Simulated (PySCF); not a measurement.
Gas-phase reaction: GaH₃.NH₃ + 3 GaNH₂ ⇌ 2 Ga₂H₆ + 2 N₂

Energies from PySCF, thermal terms from the rigid-rotor harmonic-oscillator model, ideal gas at 1 bar. † marks an energy on the PBE0/def2-TZVP geometry and frequencies; other levels use their own. MP2 and CCSD(T) freeze the core. All species are closed-shell singlets. Ga: all electrons, no relativistic terms. Adducts (GaH₃.NH₃) have no counterpoise correction, and HF, PBE, BLYP, B3LYP and PBE0 lack dispersion. GaH₃.NH₃, GaNH₂, Ga₂H₆: computed as isolated molecules; such fragments, hydroxides, amides, oligomers or adducts are transient or little studied in the gas. MP2 isn't extrapolated to the basis-set limit. CCSD(T) isn't extrapolated to the basis-set limit.

```
level               ΔH°(298 K), kJ
------------------  --------------
CCSD(T)/def2-SVP†              ___
MP2/def2-SVP†                  -56
MP2/def2-TZVPP†                ___
PBE/def2-SVP                   ___
PBE/def2-TZVP†                  83
PBE0/def2-SVP†                  68
r2SCAN/def2-TZVP†               31
ωB97X-V/def2-TZVP†             ___
```

Q: Fill in the missing entries.

A: 
- CCSD(T)/def2-SVP†, ΔH°(298 K), kJ: -45
- MP2/def2-TZVPP†, ΔH°(298 K), kJ: -2
- PBE/def2-SVP, ΔH°(298 K), kJ: 76
- ωB97X-V/def2-TZVP†, ΔH°(298 K), kJ: 9
